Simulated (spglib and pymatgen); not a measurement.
Space group P2/c (No. 13); a = 4.558 Å, b = 5.659 Å, c = 4.865 Å, α = 90.00°, β = 90.75°, γ = 90.00°

```csv
atom,site,symmetry,x,y,z
Ni,2f,2,0.5000,0.3420,0.2500
Mo,2e,2,0.0000,0.1854,0.7500
O,4g,1,0.2593,0.6210,0.0929
O,4g,1,0.2226,0.1094,0.0680
```

Problem. Do the factor-group analysis of the Γ-point phonons.

Solution. Point group 2/m, 12 atoms in the primitive cell, 36 modes. Γ = 8Ag + 10Bg + 8Au + 10Bu. Acoustic: Au + 2Bu. IR active: 7Au + 8Bu. Raman active: 8Ag + 10Bg. Silent: none. (Labels as in phonopy's character tables, standard setting.)

The structure is the DFT-relaxed one (GGA, GGA+U or r2SCAN) of Materials Project entry mp-19019. (spglib and pymatgen; tolerance 0.01 Å.)
